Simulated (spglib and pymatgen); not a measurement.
This cell was written in a non-standard basis with a shifted origin.

```yaml
crystal:
  lattice:
    - [-6.14949, 8.85372, 8.84829]
    - [-1.82842, 2.05001, 7.50459]
    - [7.75349, -0.15027, 1.93011]
  atoms:
    - { symbol: Ge, position: [0.03954, 0.04676, 0.03122] }
    - { symbol: Ge, position: [0.03954, 0.54676, 0.18730] }
    - { symbol: Ge, position: [0.55570, 0.27252, 0.94538] }
    - { symbol: Ge, position: [0.03954, 0.39068, 0.68730] }
    - { symbol: Ge, position: [0.03954, 0.89068, 0.53122] }
    - { symbol: Ge, position: [0.55570, 0.11644, 0.44538] }
    - { symbol: Ge, position: [0.55570, 0.77252, 0.78930] }
    - { symbol: Ge, position: [0.55570, 0.61644, 0.28930] }
    - { symbol: La, position: [0.29762, 0.33160, 0.98830] }
    - { symbol: La, position: [0.29762, 0.83160, 0.48830] }
    - { symbol: Ni, position: [0.43370, 0.00095, 0.42981] }
    - { symbol: Ni, position: [0.16154, 0.16225, 0.04679] }
    - { symbol: Ni, position: [0.43370, 0.25401, 0.68287] }
    - { symbol: Ni, position: [0.79762, 0.58160, 0.73830] }
    - { symbol: Ni, position: [0.79762, 0.01354, 0.53417] }
    - { symbol: Ni, position: [0.79762, 0.28573, 0.67024] }
    - { symbol: Ni, position: [0.43370, 0.75401, 0.92981] }
    - { symbol: Ni, position: [0.16154, 0.66225, 0.29373] }
    - { symbol: Ni, position: [0.16154, 0.90919, 0.79373] }
    - { symbol: Ni, position: [0.79762, 0.87747, 0.80636] }
    - { symbol: Ni, position: [0.79762, 0.37747, 0.17024] }
    - { symbol: Ni, position: [0.79762, 0.14966, 0.94243] }
    - { symbol: Ni, position: [0.43370, 0.50095, 0.18287] }
    - { symbol: Ni, position: [0.16154, 0.40919, 0.54679] }
    - { symbol: Ni, position: [0.79762, 0.64966, 0.03417] }
    - { symbol: Ni, position: [0.79762, 0.78573, 0.30636] }
    - { symbol: Ni, position: [0.79762, 0.08160, 0.23830] }
    - { symbol: Ni, position: [0.79762, 0.51354, 0.44243] }
```

### Question
Reduce this cell to its standard setting and name the space group.

### Answer
Tetragonal, point group 4/mmm, Pearson symbol tI56; the primitive cell holds 28 atoms. Sites, in one of the equivalent choices of origin:

Space group I4/mcm (No. 140); a = b = 7.992 Å, c = 11.804 Å, α = β = γ = 90.00°

```
atom  site  symmetry       x       y       z
----  ----  --------  ------  ------  ------
La      4a       422  0.0000  0.0000  0.2500
Ni     16k       m..  0.2041  0.0681  0.0000
Ni     16l       ..m  0.3735  0.1265  0.1820
Ni      4d      m.mm  0.0000  0.5000  0.0000
Ge     16l       ..m  0.1720  0.3280  0.1210
```

Coordinates from mp-1194233 of the Materials Project (computed, not measured). By spglib and pymatgen, symprec 0.01 Å.
